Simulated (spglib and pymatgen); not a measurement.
# Pr2Ge5Ir3 structure problem

The cell below is in an arbitrary setting: basis, origin, orientation and order of atoms are not standard.

```cif
data_Ge10Ir6Pr4
_chemical_formula_sum 'Ge10 Ir6 Pr4'
_space_group_name_H-M_alt 'P 1'
_space_group_IT_number 1
_cell_length_a 15.72791
_cell_length_b 8.43657
_cell_length_c 10.22197
_cell_angle_alpha 52.713
_cell_angle_beta 49.464
_cell_angle_gamma 98.318
loop_
_space_group_symop_operation_xyz
  'x, y, z'
loop_
_atom_site_label
_atom_site_type_symbol
_atom_site_fract_x
_atom_site_fract_y
_atom_site_fract_z
_atom_site_occupancy
Ge1 Ge 0.22922 0.81220 0.42849 1
Ge2 Ge 0.72922 0.81220 0.42849 1
Ge3 Ge 0.27740 0.81220 0.88031 1
Ge4 Ge 0.65250 0.31220 0.41355 1
Ge5 Ge 0.15250 0.31220 0.09687 1
Ge6 Ge 0.00331 0.81220 0.15440 1
Ge7 Ge 0.50331 0.81220 0.15440 1
Ge8 Ge 0.77740 0.81220 0.88031 1
Ge9 Ge 0.85412 0.31220 0.89525 1
Ge10 Ge 0.35412 0.31220 0.21193 1
Ir1 Ir 0.39413 0.31220 0.40357 1
Ir2 Ir 0.11249 0.31220 0.90523 1
Ir3 Ir 0.50331 0.81220 0.65440 1
Ir4 Ir 0.89413 0.31220 0.62359 1
Ir5 Ir 0.00331 0.81220 0.65440 1
Ir6 Ir 0.61249 0.31220 0.68521 1
Pr1 Pr 0.62128 0.31220 0.01533 1
Pr2 Pr 0.88534 0.31220 0.29347 1
Pr3 Pr 0.12128 0.31220 0.55753 1
Pr4 Pr 0.38534 0.31220 0.75127 1
```

Reduce this cell to its standard setting and name the space group.

Orthorhombic, point group mmm, Pearson symbol oI40; the primitive cell holds 20 atoms. Sites, in one of the equivalent choices of origin:

Space group Ibam (No. 72); a = 10.2220 Å, b = 11.9532 Å, c = 6.1103 Å, α = β = γ = 90.00°

| atom | site | symmetry | x | y | z |
|---|---|---|---|---|---|
| Pr | 8j | ..m | 0.2711 | 0.1320 | 0.0000 |
| Ge | 4b | 222 | 0.0000 | 0.5000 | 0.2500 |
| Ge | 8g | .2. | 0.0000 | 0.2259 | 0.2500 |
| Ge | 8j | ..m | 0.3417 | 0.3992 | 0.0000 |
| Ir | 4a | 222 | 0.0000 | 0.0000 | 0.2500 |
| Ir | 8j | ..m | 0.1100 | 0.3592 | 0.0000 |

Coordinates from mp-1188518 of the Materials Project (computed, not measured). Analysis: spglib and pymatgen, 0.01 Å.
